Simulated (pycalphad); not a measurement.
Computed with pycalphad from the COST 507 light-alloy database (1999), at 1 atm. The data set is of 1999 and partly superseded. The system is extrapolated from its subsystems; higher-order compounds may be missing. Amounts are mole fractions of atoms.

Question: Give the equilibrium state of Mg-0.29Cu-0.7Cr-0.34Al (at.%) at 850 K.

Answer: hcp, fraction 0.958, with 0.03 Cu, <0.01 Cr, 0.16 Al at.%; liquid, fraction 0.034, with 7.8 Cu, <0.01 Cr, 0.97 Al at.%; bcc, fraction 0.008, with <0.01 Cu, 82.1 Cr, 17.9 Al at.%.

Question: Give the equilibrium state of Mg-0.29Cu-0.7Cr-0.34Al (at.%) at 1225 K.

Answer: liquid, fraction 0.993, with 0.29 Cu, 0.01 Cr, 0.29 Al at.%; bcc, fraction 0.007, with <0.01 Cu, 93.4 Cr, 6.6 Al at.%.
